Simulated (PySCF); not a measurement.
Gas-phase reaction: C4H8 (cis-2-butene) + 4 GaCl2 → 2 GaHCl2 + 2 GaCl + 2 C2H3Cl

Energies from PySCF (xtb for GFN2), thermal terms from the rigid-rotor harmonic-oscillator model, ideal gas at 1 bar. † marks an energy on the PBE0/def2-TZVP geometry and frequencies; other levels use their own. MP2 freezes the core. Open shells (unrestricted): GaCl2 (multiplicity 2); the rest are closed-shell singlets. GFN2 has no spin-polarisation term. Ga: all electrons, no relativistic terms. GaCl2, GaHCl2: computed as isolated molecules; such fragments, hydroxides, amides, oligomers or adducts are transient or little studied in the gas. MP2 isn't extrapolated to the basis-set limit.

MP2/def2-SVP† gives ΔH°(298 K) = 65 kJ.

Question: What do ωB97X-V/def2-TZVP†, ωB97M-V/def2-TZVP†, GFN2-xTB give?

Answer: ωB97X-V/def2-TZVP†: 7 kJ; ωB97M-V/def2-TZVP†: 1 kJ; GFN2-xTB: 83 kJ. For scale, ΔH°(298 K) is 65 kJ at this level, 1 kJ at ωB97M-V/def2-TZVP†, and runs from -15 to 133 kJ over the 19 levels computed.
